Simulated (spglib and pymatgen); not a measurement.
The cell below is in an arbitrary setting: basis, origin, orientation and order of atoms are not standard.

```yaml
crystal:
  lattice:
    - [3.68134, -4.36131, 1.09739]
    - [4.65984, -1.88829, -0.09257]
    - [2.51833, -2.84337, 3.29569]
  atoms:
    - { symbol: Au, position: [0.65250, 0.00160, 0.51226] }
    - { symbol: Ta, position: [0.15250, 0.00160, 0.51226] }
```

Q: Reduce this cell to its standard setting and name the space group.

A: Tetragonal, point group 4/mmm, Pearson symbol tP2; the primitive cell holds 2 atoms. Sites, in one of the equivalent choices of origin:

Space group P4/mmm (No. 123); a = b = 2.9136 Å, c = 4.0987 Å, α = β = γ = 90.00°

```tsv
atom	site	symmetry	x	y	z
Ta	1d	4/mmm	0.5000	0.5000	0.5000
Au	1a	4/mmm	0.0000	0.0000	0.0000
```

The structure is the DFT-relaxed one (GGA, GGA+U or r2SCAN) of Materials Project entry mp-1217961. (spglib and pymatgen; tolerance 0.01 Å.)
